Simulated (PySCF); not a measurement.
Gas-phase reaction: GeH2 + 4 F → GeHF3 + HF

Energies from PySCF, thermal terms from the rigid-rotor harmonic-oscillator model, ideal gas at 1 bar. † marks an energy on the PBE0/def2-TZVP geometry and frequencies; other levels use their own. MP2 freezes the core. 6-31G* has spherical d functions here. Open shells (unrestricted): F (multiplicity 2); the rest are closed-shell singlets. Spin-orbit splitting is ignored; it lowers the true energy and changes the entropy of F. B3LYP is the form with VWN-RPA correlation. Ge: all electrons, no relativistic terms. GeH2, GeHF3: computed as isolated molecules; such fragments, hydroxides, amides, oligomers or adducts are transient or little studied in the gas. MP2 isn't extrapolated to the basis-set limit.

```tsv
level	ΔH°(298 K), kJ
B3LYP/6-31G*	?
BLYP/def2-TZVP†	-1699
M06-2X/def2-TZVP†	-1757
MP2/def2-TZVPP†	-1833
PBE0/def2-TZVP	?
r2SCAN/def2-TZVP†	-1726
ωB97M-V/def2-TZVP†	?
```

What belongs in the gaps?


- B3LYP/6-31G*, ΔH°(298 K), kJ: -1622
- PBE0/def2-TZVP, ΔH°(298 K), kJ: -1682
- ωB97M-V/def2-TZVP†, ΔH°(298 K), kJ: -1706
